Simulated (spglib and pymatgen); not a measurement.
A powder of Ba₂MnNbO₆ is cubic.

Simulated powder pattern, Ag Kα, λ = 0.560885 Å (kinematic, ideal powder, no thermal factors, no anomalous dispersion; the 18 strongest lines at most, above 1 %, up to 2θ = 30°):

| 2θ (°) | I/Imax (%) |
|---|---|
| 6.76 | 2.5 |
| 7.81 | 4.1 |
| 11.05 | 100 |
| 12.97 | 1.4 |
| 13.55 | 12 |
| 15.66 | 35 |
| 17.52 | 2.9 |
| 19.20 | 46 |
| 22.21 | 24 |
| 23.58 | 1.8 |
| 24.87 | 21 |
| 26.11 | 4.4 |
| 27.29 | 8.1 |
| 29.52 | 25 |

**Question.** Assign Miller indices and find the cell.

**Answer.** With 1/d² = (h² + k² + l²)/a², the values of sin²θ stand in the ratios 3 : 4 : 8 : 11 : 12 : 16 : 20 : 24 : 32 : 36 : 40 : 44 : 48 : 56. Centring F, a = b = c = 8.2364 Å, α = β = γ = 90.00°. Lines: 6.76° (111), 7.81° (200), 11.05° (220), 12.97° (311), 13.55° (222), 15.66° (400), 17.52° (420), 19.20° (422), 22.21° (440), 23.58° (442)+(600), 24.87° (620), 26.11° (622), 27.29° (444), 29.52° (642). The structure behind the pattern has space group Fm-3m (No. 225); the lines alone need not fix it.

Coordinates from mp-1228414 of the Materials Project (computed, not measured). By spglib and pymatgen, symprec 0.01 Å.
